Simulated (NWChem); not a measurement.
# C$_{2}$H$_{8}$OSi; SMILES OCC[SiH3]

```xyz
12

O      0.0501    -2.4142    -0.0776
C     -0.4794    -1.1204     0.0333
C      0.5819    -0.0289    -0.0154
Si    -0.0777     1.7412    -0.0133
H      0.6453    -2.5553     0.6661
H     -1.1744    -1.0053    -0.8146
H     -1.0903    -1.0074     0.9529
H      1.2017    -0.1674    -0.9181
H      1.2662    -0.1269     0.8479
H     -0.8780     2.0070     1.2230
H      1.0599     2.7092    -0.0587
H     -0.9575     1.9782    -1.1996
```
Atoms are numbered in this order, from 1.

Computed with NWChem. Structure relaxed at the PBE0/def2-SVP level. Hybrids' shares of exact exchange are those that their runs print; pure functionals count as 0. The functionals differ in more than this share.

```
row              share of exact exchange  highest occupied level (eV)
---------------  -----------------------  ---------------------------
PBE/def2-TZVP                       0.00                        -6.29
TPSSh/def2-TZVP                     0.10                     withheld
B3LYP/def2-TZVP                     0.20                        -7.67
PBE0/def2-TZVP                      0.25                        -7.91
```

Task: Fit a straight line of the last column on the one before it, predict the withheld value, and compare with the run.

Result: 
1. Means of the 3 shown rows: x = 0.150, y = -7.290. Slope Σ(x − x̄)(y − ȳ)/Σ(x − x̄)² = -0.2310/0.03500 = -6.600; intercept -6.300.
2. The shown rows scatter about the line by 0.037 (root mean square); the largest residual is -0.05, at B3LYP/def2-TZVP.
3. At x = 0.10 (TPSSh/def2-TZVP; inside the shown range) the line gives -6.96.
4. The run gives -7.02, -0.06 from the line, 1.6 times the scatter.
